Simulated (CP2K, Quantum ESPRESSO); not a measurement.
A CP2K input for a self-consistent single point of CuInSe2 (I-42d, 8 atoms in the cell) (DFT PBE, GPW, DZVP-MOLOPT-PBE-GTH basis, GTH-PBE potentials (POTENTIAL_UZH)):

```
&GLOBAL
  PROJECT run
  RUN_TYPE ENERGY_FORCE
  PRINT_LEVEL LOW
&END GLOBAL
&FORCE_EVAL
  METHOD Quickstep
  STRESS_TENSOR ANALYTICAL
  &DFT
    BASIS_SET_FILE_NAME BASIS_MOLOPT_UZH
    POTENTIAL_FILE_NAME POTENTIAL_UZH
    &QS
      METHOD GPW
      EPS_DEFAULT 1E-10
    &END QS
    &MGRID
      CUTOFF 600
      REL_CUTOFF 50
      NGRIDS 5
    &END MGRID
    &SCF
      SCF_GUESS ATOMIC
      EPS_SCF 1E-6
      MAX_SCF 100
      ADDED_MOS 12
      &DIAGONALIZATION
        ALGORITHM STANDARD
      &END DIAGONALIZATION
      &MIXING
        METHOD BROYDEN_MIXING
        ALPHA 0.3
        NBUFFER 12
        BETA 1.5
      &END MIXING
      &SMEAR ON
        METHOD FERMI_DIRAC
        ELECTRONIC_TEMPERATURE [K] 116.05
      &END SMEAR
    &END SCF
    &KPOINTS
      SCHEME MONKHORST-PACK 3 3 3
    &END KPOINTS
    &XC
      &XC_FUNCTIONAL PBE
      &END XC_FUNCTIONAL
    &END XC
    &PRINT
      &MO
        EIGENVALUES T
        OCCUPATION_NUMBERS T
        NDIGITS 8
        FILENAME mo
        &EACH
          QS_SCF 0
        &END EACH
        ADD_LAST NUMERIC
      &END MO
      &MULLIKEN OFF
      &END MULLIKEN
    &END PRINT
  &END DFT
  &SUBSYS
    &CELL
      A 6.84034100 0.00000000 0.00000000
      B 2.31153600 6.43794000 0.00000000
      C -4.57593900 -3.21897000 3.93564300
      PERIODIC XYZ
    &END CELL
    &COORD
      SCALED
      In       0.50000000     0.50000000     0.00000000
      In       0.25000000     0.75000000     0.50000000
      Cu       0.00000000     0.00000000     0.00000000
      Cu       0.75000000     0.25000000     0.50000000
      Se       0.87500000     0.89500000     0.52000000
      Se       0.10500000     0.62500000     0.98000000
      Se       0.37500000     0.35500000     0.48000000
      Se       0.64500000     0.12500000     0.02000000
    &END COORD
    &KIND In
      BASIS_SET DZVP-MOLOPT-PBE-GTH-q13
      POTENTIAL GTH-PBE-q13
    &END KIND
    &KIND Cu
      BASIS_SET DZVP-MOLOPT-PBE-GTH-q11
      POTENTIAL GTH-PBE-q11
    &END KIND
    &KIND Se
      BASIS_SET DZVP-MOLOPT-PBE-GTH-q6
      POTENTIAL GTH-PBE-q6
    &END KIND
  &END SUBSYS
  &PRINT
    &FORCES ON
    &END FORCES
    &STRESS_TENSOR ON
    &END STRESS_TENSOR
  &END PRINT
&END FORCE_EVAL
```

Q: Write the same calculation as an input for Quantum ESPRESSO.

A: One input that does it (others would too):

```fortran
&CONTROL
   calculation = 'scf'
   prefix = 'run'
   outdir = './tmp'
   pseudo_dir = './'
   tprnfor = .true.
   tstress = .true.
/
&SYSTEM
   ibrav = 0
   nat = 8
   ntyp = 3
   ecutwfc = 50
   ecutrho = 300
   occupations = 'smearing'
   smearing = 'fd'
   degauss = 0.000734986
/
&ELECTRONS
   conv_thr = 1.0d-10
   mixing_beta = 0.7
/
ATOMIC_SPECIES
In   114.8180  In.pbe-dn-kjpaw_psl.1.0.0.UPF
Cu    63.5460  Cu.pbe-dn-kjpaw_psl.1.0.0.UPF
Se    78.9710  Se.pbe-n-kjpaw_psl.1.0.0.UPF
ATOMIC_POSITIONS {crystal}
In    0.5000000000    0.5000000000    0.0000000000
In    0.2500000000    0.7500000000    0.5000000000
Cu    0.0000000000    0.0000000000    0.0000000000
Cu    0.7500000000    0.2500000000    0.5000000000
Se    0.8750000000    0.8950000000    0.5200000000
Se    0.1050000000    0.6250000000    0.9800000000
Se    0.3750000000    0.3550000000    0.4800000000
Se    0.6450000000    0.1250000000    0.0200000000
K_POINTS {automatic}
3 3 3  0 0 0
CELL_PARAMETERS {angstrom}
  -2.7829200000     2.7829200000     5.5947280000
   2.7829200000    -2.7829200000     5.5947280000
   2.7829200000     2.7829200000    -5.5947280000
```

Basis settings and potentials, where a program has them, do not carry over. This input uses DFT, PBE, plane waves, PSlibrary PAW (PBE) pseudopotentials.

The starting cell has typed, rounded lattice constants, without a prior relaxation at this level. Its lattice was rescaled by a random factor within 2.5 % of one. For this run, on top of that: lattice scaled by 0.98.
